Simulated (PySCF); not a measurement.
Gas-phase reaction: 3 GeHCl + 3 GeH₄ ⇌ GeCl₃ + 5 GeH₃

Method: PySCF energies plus ideal-gas RRHO corrections (1 bar). † marks an energy on the PBE0/def2-TZVP geometry and frequencies; other levels use their own. 6-31G* has spherical d functions here. Open shells (unrestricted): GeCl₃ (multiplicity 2), GeH₃ (multiplicity 2); the rest are closed-shell singlets. B3LYP is the form with VWN-RPA correlation. Ge: all electrons, no relativistic terms. GeHCl, GeCl₃, GeH₃: computed as isolated molecules; such fragments, hydroxides, amides, oligomers or adducts are transient or little studied in the gas.

HF/def2-TZVP† gives ΔH°(298 K) = 270 kJ.

### Question
What do r2SCAN/def2-TZVP†, B3LYP/6-31G*, M06-2X/def2-TZVP† give?

### Answer
r2SCAN/def2-TZVP†: 375 kJ; B3LYP/6-31G*: 473 kJ; M06-2X/def2-TZVP†: 380 kJ. For scale, ΔH°(298 K) is 270 kJ at this level, 464 kJ at ωB97M-V/def2-TZVP†, and runs from 270 to 786 kJ over the 19 levels computed.
